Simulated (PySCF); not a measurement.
Zr(OH)4 (H4O4Zr), SMILES [OH][Zr]([OH])([OH])[OH], multiplicity 1. Atoms are numbered in the order given.

```xyz
9

Zr     0.0000     0.0000     0.0000
O      1.1125     1.1125    -1.1125
H      1.6634     1.6634    -1.6634
O     -1.1125     1.1125     1.1125
H     -1.6634     1.6634     1.6634
O     -1.1125    -1.1125    -1.1125
H     -1.6634    -1.6634    -1.6634
O      1.1125    -1.1125     1.1125
H      1.6634    -1.6634     1.6634
```
Charge 0, spin multiplicity 1.

Geometry: PBE0-D3(BJ)/def2-SVP. The spin state was assumed, not searched. The isomer is the one that the SMILES or the coordinates give; other isomers of the formula were not compared. The def2 effective core potentials stand for the cores of Zr; spin–orbit coupling is left out. One conformer was computed; it need not be the lowest.

Method: PBE/def2-TZVP (PySCF).

Computed frontier levels, gap, dipole moment and polarisability:
highest occupied level: -6.79 eV
lowest empty level: -0.61 eV
orbital gap: 6.17 eV
dipole moment: 0.00 D
quadrupole, principal values (traceless, Buckingham form, about the centre of nuclear charge): 0.00, 0.00, 0.00 D·Å
mean static polarisability: 54.8 bohr³ (8.12 Å³)
polarisability, principal values: 54.8, 54.8, 54.8 bohr³
